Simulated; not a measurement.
A self-consistent single point of BiF₃ (R32, 8 atoms in the cell) with the unnamed code.

Method: PBE-D3BJ-ATM (plane waves, PAW; the unnamed code).

```
BiF3
1.0
    3.01179     1.73886     5.08674
   -3.01179     1.73886     5.08674
    0.00000    -3.47771     5.08674
Bi F
2 6
Cartesian
  0.00000   0.00000   3.61667
  0.00000   0.00000  11.64354
 -0.42165   1.73886   5.08674
 -1.29507  -1.23459   5.08674
  1.71672  -0.50427   5.08674
 -2.59014   0.00000   7.63011
  1.29507  -2.24312   7.63011
  1.29507   2.24312   7.63011
```

Reference input (self-consistent single point, DFT, PBE, plane waves, default PAW files): kpoints.mp_grid.grid = 5 5 5; hamiltonian.xc = pbe; hamiltonian.pseudopotentials = {kind: paw} (the program's default PAW files); scf.occupations.method = fermi_dirac; scf.occupations.width = 0.1 eV. This run's input differs from it in these lines:

```diff
@@ -20,2 +20,3 @@
   xc: pbe
+  dispersion: d3bjatm
   pseudopotentials:
```

Log, with long lists cut:

```
SCF iter   1: F=—  HF=-29645.094498 eV  |F-HF|=—  |Δ(HF+E_count)|=         —  Δρ=1.63e-3  dr2=5.34e-3  ethr=1.77e-3  ⟨swp⟩=6.0  Hψ=3258  notcnv=0
all-band conjugate gradients solve this SCF's bands
preconditioner: auto → Resta (q_TF=auto, 2.389 Å⁻¹)
SCF iter   2: F=—  HF=-29645.097357 eV  |F-HF|=—  |Δ(HF+E_count)|=   2.86e-3  Δρ=9.89e-4  dr2=9.70e-4  ethr=7.42e-6  ⟨swp⟩=2.2  Hψ=1677  notcnv=0
   [... lines left out ...]
SCF iter   4: F=—  HF=-29645.097565 eV  |F-HF|=—  |Δ(HF+E_count)|=   5.89e-5  Δρ=1.33e-4  dr2=3.33e-5  ethr=4.60e-7  ⟨swp⟩=2.0  Hψ=1174  notcnv=0
SCF iter   5: F=—  HF=-29645.097692 eV  |F-HF|=—  |Δ(HF+E_count)|=   1.27e-4  Δρ=4.04e-5  dr2=2.60e-6  ethr=4.62e-8  ⟨swp⟩=2.0  Hψ=1183  notcnv=0
SCF iter   6: F=—  HF=-29645.097692 eV  |F-HF|=—  |Δ(HF+E_count)|=   2.35e-7  Δρ=2.56e-5  dr2=6.81e-7  ethr=3.61e-9  ⟨swp⟩=2.0  Hψ=1180  notcnv=0
SCF iter   7: F=-29645.097692 eV  HF=-29645.097692 eV  |F-HF|=7.77e-8  |Δ(HF+E_count)|=   2.02e-7  Δρ=9.27e-6  dr2=8.80e-8  ethr=1.39e-10  ⟨swp⟩=7.9  Hψ=4198  notcnv=0
SCF 1 converged in 7 iterations: F = -29645.097692 eV  dr2 = 8.80e-8
Free energy (F): -29645.097692 eV
Internal energy: -29645.097692 eV  (E = F + TS)
E sigma→0 (E₀):  -29645.097692 eV
Entropy (-TS):   -0.000000 eV (-0.000 meV/atom)
Fermi energy:    5.523668 eV
--- Forces (eV/Å), atoms counted from 1 ---
  atom   1  Bi     0.00000000     0.00000000     4.76162065
  atom   2  Bi     0.00000000    -0.00000000    -4.76162065
  atom   3  F     -0.10234382    -0.00000000    -0.00000000
  atom   4  F      0.05117191    -0.08863235     0.00000000
  atom   5  F      0.05117191     0.08863235    -0.00000000
  atom   6  F      0.98532728     0.00000000     0.00000000
  atom   7  F     -0.49266364     0.85331846    -0.00000000
  atom   8  F     -0.49266364    -0.85331846     0.00000000
--- Stress (GPa, compression-positive) ---
       12.931069      -0.000000       0.000000
        0.000000      12.931069       0.000000
        0.000000       0.000000       8.812027
  P = ⅓ Tr σ = 11.5581 GPa (115.581 kbar)
  The stress holds the Pulay correction. Without it, at fixed plane waves, as pw.x and ABINIT print it: P = 11.0876 GPa
```

The run converged in 7 iterations. Against the reference run the pressure goes from 12.45 to 11.56 GPa, the largest force moves little (4.756 to 4.762 eV/Å) and the gap on the mesh stays at 3.035 eV.

The starting cell was generated: these elements placed on a structure prototype, without a prior relaxation; it need not be a known phase or ordering of this composition. Spin-orbit coupling is off. With a pressure of about 12 GPa the cell is away from its equilibrium volume at this level. Forces in this geometry exceed 1 eV/Å. The unnamed code's pressure includes its estimate of the finite-basis (Pulay) stress.

Keys are those of the unnamed code.
